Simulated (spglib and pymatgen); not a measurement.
**MgAlSi in Pnma**

Space group Pnma (No. 62); a = 6.6684 Å, b = 3.9733 Å, c = 8.1204 Å, α = 90.00°, β = 90.00°, γ = 90.00°

```tsv
atom	site	symmetry	x	y	z
Mg	4c	.m.	0.0362	0.2500	0.6716
Al	4c	.m.	0.1408	0.2500	0.0703
Si	4c	.m.	0.2609	0.2500	0.3786
```

In the conventional cell, repeated periodically, the Mg atom at (0.0362, 0.2500, 0.6716) of the first cell is replaced by Sc; no atom relaxes.

What space group results, and how do the sites split?

Monoclinic, point group m (order 2, from 8), Pearson symbol mP12. Sites in one of the equivalent settings:

Space group Pm (No. 6); a = 6.668 Å, b = 3.973 Å, c = 8.120 Å, α = 90.00°, β = 90.00°, γ = 90.00°

```csv
atom,site,symmetry,x,y,z
Mg,1b,m,0.9638,0.5000,0.3284
Sc,1a,m,0.0362,0.0000,0.6716
Mg,1a,m,0.5362,0.0000,0.8284
Mg,1b,m,0.4638,0.5000,0.1716
Al,1b,m,0.8592,0.5000,0.9297
Al,1a,m,0.1408,0.0000,0.0703
Al,1a,m,0.6408,0.0000,0.4297
Al,1b,m,0.3592,0.5000,0.5703
Si,1b,m,0.7391,0.5000,0.6214
Si,1a,m,0.2609,0.0000,0.3786
Si,1a,m,0.7609,0.0000,0.1214
Si,1b,m,0.2391,0.5000,0.8786
```

Structure: Materials Project mp-4499, relaxed with DFT. Worked out with spglib and pymatgen to 0.01 Å.
